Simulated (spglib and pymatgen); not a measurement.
Film: PbF2, Pnma (No. 62), a = 6.4081 Å, b = 3.8796 Å, c = 7.6638 Å, α = β = γ = 90.00°.

Substrate: GaN, P6₃mc (No. 186), a = b = 3.1889 Å, c = 5.1924 Å, α = β = 90.00°, γ = 120.00°; face (001).

### Question
How well do low-index faces of PbF2 match GaN (001)? Give a small common cell within about 3 % in length and 1 % in angle.

### Answer
This is not unique; one that fits is lattice matching after Zur and McGill, cells up to 250 Å², about 3 % in length and 1 % in angle, strain as put on the film; geometry alone, chemistry at the interface ignored.

```tsv
film face	film meshes	substrate meshes	area (Å²)	side 1 (Å)	side 2 (Å)	angle (°)	strain 1 (%)	strain 2 (%)
(100)	8	27	237.8	8.44	28.34	83.9	-1.8	+1.7
(010)	5	28	246.6	6.38	38.66	90.0	-0.5	+0.9
(001)	7	20	176.1	6.38	27.62	90.0	-0.5	+1.7
(110)	none	–	–	–	–	–	–	–
```

GaN: Coordinates from mp-804 of the Materials Project (computed, not measured).

Structure: Materials Project mp-2511, relaxed with DFT. Analysis: spglib and pymatgen, 0.01 Å.
